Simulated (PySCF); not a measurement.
Gas-phase reaction: 2 NbCl5 + O2 = 2 NbOCl3 + 4 Cl

Computed with PySCF and rigid-rotor harmonic-oscillator thermochemistry at 1 bar. † marks an energy on the PBE0/def2-TZVP geometry and frequencies; other levels use their own. MP2 freezes the core. Open shells (unrestricted): O2 (multiplicity 3), Cl (multiplicity 2, electronic degeneracy 6); the rest are closed-shell singlets. Spin-orbit splitting is ignored; it lowers the true energy and changes the entropy of Cl. Nb: scalar-relativistic def2 core potential, no spin-orbit coupling. MP2 isn't extrapolated to the basis-set limit; its ΔH°(298 K) is 261.2 kJ in def2-SVP and 343.2 kJ in def2-TZVPP. The harmonic model lacks anharmonicity and excited electronic states, which grow with temperature; levels with a mode under 35 cm⁻¹ are left out. Soft modes under 120 cm⁻¹ make the harmonic entropy rough for NbCl5, NbOCl3.

ΔH° and ΔS° at 298 K: BLYP/def2-TZVP† 387 kJ, 376 J/K; MP2/def2-TZVPP† 343 kJ, 376 J/K; PBE/def2-SVP 527 kJ, 376 J/K; PBE0/def2-QZVP† 446 kJ, 376 J/K; PBE0/def2-TZVP 447 kJ, 376 J/K; ωB97M-V/def2-TZVP† 425 kJ, 376 J/K.

Task: With the heat capacities included, give log10 K (1 bar) at 800, 1000, 1200, 2000, 2500 K from BLYP/def2-TZVP†, MP2/def2-TZVPP†, PBE/def2-SVP, PBE0/def2-QZVP†, PBE0/def2-TZVP, ωB97M-V/def2-TZVP†.

Result: 
```tsv
T (K)	BLYP/def2-TZVP†	MP2/def2-TZVPP†	PBE/def2-SVP	PBE0/def2-QZVP†	PBE0/def2-TZVP	ωB97M-V/def2-TZVP†
800	-5.7	-2.8	-14.8	-9.5	-9.6	-8.2
1000	-0.7	1.7	-8.0	-3.7	-3.7	-2.6
1200	2.7	4.6	-3.4	0.1	0.1	1.0
2000	9.4	10.5	5.7	7.8	7.8	8.4
2500	11.4	12.3	8.4	10.1	10.1	10.6
```
